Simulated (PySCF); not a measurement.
Gas-phase reaction: (CH₃)₃Si + CH₃ + 2 CH₃SiH₃ → 3 ethylsilane

Method: PySCF energies plus ideal-gas RRHO corrections (1 bar). † marks an energy on the PBE0/def2-TZVP geometry and frequencies; other levels use their own. Open shells (unrestricted): (CH₃)₃Si (multiplicity 2), CH₃ (multiplicity 2); the rest are closed-shell singlets. B3LYP is the form with VWN-RPA correlation. (CH₃)₃Si: computed as isolated molecules; such fragments, hydroxides, amides, oligomers or adducts are transient or little studied in the gas. The harmonic model lacks anharmonicity and excited electronic states, which grow with temperature; levels with a mode under 35 cm⁻¹ are left out. Internal rotation in (CH₃)₃Si, CH₃SiH₃, ethylsilane is treated as a harmonic vibration of one conformer, which makes the entropy rough.

| level | ΔE electronic, kJ | ΔH°(298 K), kJ | ΔS°(298 K), J/K | ΔG°(1200 K), kJ |
|---|---|---|---|---|
| B3LYP/def2-TZVP† | -215 | -202 | -149 | -15 |
| HF/def2-TZVP† | -142 | -129 | -149 | 58 |
| M06-2X/def2-TZVP† | -232 | -219 | -149 | -32 |
| PBE/def2-SVP | -252 | -240 | -152 | -50 |
| PBE0/def2-TZVP | -223 | -210 | -149 | -23 |
| ωB97M-V/def2-TZVP† | -246 | -233 | -149 | -46 |
| ωB97X-V/def2-TZVP† | -252 | -239 | -149 | -52 |
ΔH° is lowest at PBE/def2-SVP and highest at HF/def2-TZVP†. No reference value is set beside these.
